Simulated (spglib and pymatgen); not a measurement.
An unreduced description of a crystal follows.

```xyz
8
Lattice="4.7675 0.0000 -4.7675 -4.7675 4.7675 4.7675 0.0000 -4.7675 4.7675" Properties=species:S:1:pos:R:3 pbc="T T T"
Cr     0.8340     3.2149    -0.4250
Cr     3.2178    -0.4764    -1.7325
Cr    -0.4735     0.8311     0.6512
Cr     1.9103    -2.8602     1.9588
Ge     0.9198    -0.5622     2.0446
Ge    -0.5593     1.8216     2.9492
Ge     1.8245     0.9169    -0.3392
Ge    -1.4640    -1.4669     5.3330
```

Task: Reduce this cell to its standard setting and name the space group.

Result: Cubic, point group 23, Pearson symbol cP8; the primitive cell holds 8 atoms. Sites, in one of the equivalent choices of origin:

Space group P2₁3 (No. 198); a = b = c = 4.7675 Å, α = β = γ = 90.00°

```csv
atom,site,symmetry,x,y,z
Cr,4a,.3.,0.1371,0.1371,0.1371
Ge,4a,.3.,0.8449,0.8449,0.8449
```

Coordinates from mp-20861 of the Materials Project (computed, not measured). By spglib and pymatgen, symprec 0.01 Å.
